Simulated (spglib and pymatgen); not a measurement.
The cell below is in an arbitrary setting: basis, origin, orientation and order of atoms are not standard.

```
CELL_PARAMETERS angstrom
      4.55145     9.50778    10.41626
      0.92722     4.05307    -2.04400
    -10.43670    -5.23634   -25.61908
ATOMIC_POSITIONS crystal
  La 0.84059 0.30349 0.79148
  La 0.84059 0.93471 0.16026
  La 0.84059 0.11910 0.47587
  Ni 0.84059 0.99126 0.60371
  Ni 0.84059 0.24694 0.34803
  Sn 0.84059 0.11910 0.97587
  Sn 0.84059 0.52930 0.56567
  Sn 0.84059 0.70907 0.88590
  Sn 0.84059 0.33740 0.25757
  Sn 0.84059 0.52913 0.06584
  Sn 0.84059 0.70890 0.38607
  Sn 0.84059 0.90080 0.69417
```

**Question.** Determine the space group and list the independent atoms.

**Answer.** Orthorhombic, point group mmm, Pearson symbol oS24; the primitive cell holds 12 atoms. Sites, in one of the equivalent choices of origin:

Space group Cmmm (No. 65); a = 4.6230 Å, b = 27.7708 Å, c = 4.6330 Å, α = 90.00°, β = 90.00°, γ = 90.00°

```json
[
 {"atom": "La", "site": "4i", "symmetry": "m2m", "x": "0.0000", "y": "0.1844", "z": "0.0000"},
 {"atom": "La", "site": "2c", "symmetry": "mmm", "x": "0.0000", "y": "0.5000", "z": "0.5000"},
 {"atom": "Ni", "site": "4j", "symmetry": "m2m", "x": "0.5000", "y": "0.1278", "z": "0.5000"},
 {"atom": "Sn", "site": "4j", "symmetry": "m2m", "x": "0.5000", "y": "0.4100", "z": "0.5000"},
 {"atom": "Sn", "site": "4j", "symmetry": "m2m", "x": "0.5000", "y": "0.2183", "z": "0.5000"},
 {"atom": "Sn", "site": "2a", "symmetry": "mmm", "x": "0.0000", "y": "0.0000", "z": "0.0000"},
 {"atom": "Sn", "site": "4i", "symmetry": "m2m", "x": "0.0000", "y": "0.4102", "z": "0.0000"}
]
```

Coordinates from mp-13093 of the Materials Project (computed, not measured). Analysis: spglib and pymatgen, 0.01 Å.
